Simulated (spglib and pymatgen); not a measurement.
Ho2(GePt3)3: one structure

The cell below is in an arbitrary setting: basis, origin, orientation and order of atoms are not standard.

```
Ho2(GePt3)3
1.0
    9.53711     2.40879     2.23375
   -8.87205     4.69195     1.01027
   -1.98323     1.08780     7.48700
Ge Ho Pt
6 4 18
Direct
  0.18793   0.86468   0.92765
  0.36893   0.54328   0.10865
  0.72853   0.90528   0.42765
  0.00933   0.18128   0.78965
  0.54993   0.22188   0.28965
  0.86893   0.54328   0.60865
  0.61453   0.03978   0.69615
  0.78493   0.71018   0.19615
  0.95293   0.37638   0.02115
  0.12333   0.04678   0.52115
  0.66693   0.59808   0.64005
  0.57133   0.16808   0.95985
  0.89123   0.48798   0.30405
  0.00903   0.26098   0.41325
  0.84663   0.59858   0.91325
  0.50263   0.92698   0.35865
  0.72883   0.82558   0.80405
  0.07093   0.48848   0.57725
  0.06283   0.15748   0.13495
  0.50943   0.26348   0.58235
  0.39293   0.48968   0.45985
  0.22843   0.82308   0.63495
  0.23523   0.15958   0.85865
  0.34493   0.59688   0.75745
  0.45513   0.37268   0.07725
  0.16653   0.91848   0.25745
  0.28273   0.71388   0.14005
  0.67503   0.92908   0.08235
```

### Question
Find the space group, the conventional cell and the occupied Wyckoff positions.

### Answer
Monoclinic, point group 2/m, Pearson symbol mS56; the primitive cell holds 28 atoms. Sites, in one of the equivalent choices of origin:

Space group C2/c (No. 15); a = 13.5388 Å, b = 7.8350 Å, c = 10.1190 Å, α = 90.00°, β = 116.82°, γ = 90.00°

```json
[
 {"atom": "Ho", "site": "8f", "symmetry": "1", "x": "0.1692", "y": "0.4148", "z": "0.2509"},
 {"atom": "Ge", "site": "8f", "symmetry": "1", "x": "0.0893", "y": "0.2703", "z": "0.4976"},
 {"atom": "Ge", "site": "4c", "symmetry": "-1", "x": "0.2500", "y": "0.2500", "z": "0.0000"},
 {"atom": "Pt", "site": "8f", "symmetry": "1", "x": "0.4411", "y": "0.0812", "z": "0.0776"},
 {"atom": "Pt", "site": "8f", "symmetry": "1", "x": "0.2233", "y": "0.0828", "z": "0.4203"},
 {"atom": "Pt", "site": "4e", "symmetry": "2", "x": "0.0000", "y": "0.1337", "z": "0.2500"},
 {"atom": "Pt", "site": "8f", "symmetry": "1", "x": "0.3941", "y": "0.3079", "z": "0.2568"},
 {"atom": "Pt", "site": "8f", "symmetry": "1", "x": "0.1132", "y": "0.0892", "z": "0.0776"}
]
```

Structure: Materials Project mp-570397, relaxed with DFT. Worked out with spglib and pymatgen to 0.01 Å.
